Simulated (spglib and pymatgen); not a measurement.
Simulated powder pattern, Fe Kα, λ = 1.93735 Å (kinematic, ideal powder, no thermal factors, no anomalous dispersion; the 14 strongest lines at most, above 1 %, up to 2θ = 90°):

```
2θ (°)  I/Imax (%)
------  ----------
15.18           61
18.97           41
20.08           58
22.18           43
22.88           61
30.42           87
30.59          100
30.64           71
32.43           40
35.94           55
37.05           83
39.79           52
40.80           52
43.27           37
```

Task: Which structure gives this pattern?
A) Tl2NiP4H8O16, P-1 (No. 2), a = 7.0632 Å, b = 7.4544 Å, c = 7.7232 Å, α = 82.25°, β = 73.08°, γ = 86.66°
B) Rb2NiP4H8O16, P-1 (No. 2), a = 7.0459 Å, b = 7.4133 Å, c = 7.7647 Å, α = 82.51°, β = 71.69°, γ = 86.93°
C) NiP4H16(NO8)2, P-1 (No. 2), a = 7.0910 Å, b = 7.3198 Å, c = 7.7441 Å, α = 81.68°, β = 71.28°, γ = 88.43°
D) SrNi2P2H4O10, C2/m (No. 12), a = 9.0194 Å, b = 6.0999 Å, c = 7.4339 Å, α = γ = 90.00°, β = 114.23°

Result: A, Tl2NiP4H8O16, P-1 (No. 2), a = 7.0632 Å, b = 7.4544 Å, c = 7.7232 Å, α = 82.25°, β = 73.08°, γ = 86.66°

Other candidates: NiP4H16(NO8)2, DFT-relaxed, Materials Project mp-758839; Rb2NiP4H8O16, DFT-relaxed, Materials Project mp-1198723; SrNi2P2H4O10, DFT-relaxed, Materials Project mp-863262.

Coordinates from mp-1203479 of the Materials Project (computed, not measured). Analysis: spglib and pymatgen, 0.01 Å.
